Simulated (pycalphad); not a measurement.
Source of the numbers: pycalphad with the COST 507 light-alloy database (1999); pressure 1 atm. These are 1990s assessments: newer ones move some temperatures and phases. Phase fractions are per mole of atoms.

### Question
Give the equilibrium state of Al-17.2Ta (at.%) at 602 °C.

### Answer
```
T = 875.00 K, P = 101325 Pa, N = 1 mol of atoms
G = -55337 J/mol, H = -6398 J/mol, S = 55.93 J/(mol K)  (SER reference)
chemical potentials (J/mol): Al -34409, Ta -156086
phase             fraction      x(Al)      x(Ta)
AL3M_D022           0.6873     0.7500     0.2500
FCC_A1              0.3127     0.9994   0.000586
```

### Question
Give the equilibrium state of Al-17.2Ta (at.%) at 677 °C.

### Answer
```
T = 950.00 K, P = 101325 Pa, N = 1 mol of atoms
G = -59690 J/mol, H = -646 J/mol, S = 62.15 J/(mol K)  (SER reference)
chemical potentials (J/mol): Al -39034, Ta -159123
phase             fraction      x(Al)      x(Ta)
AL3M_D022           0.6879     0.7500     0.2500
LIQUID              0.3121     0.9999    9.1e-05
```

Database names, with the compositions (at.%) that they take in these runs: AL3M_D022: Al 75 Ta 25. FCC_A1 is fcc.
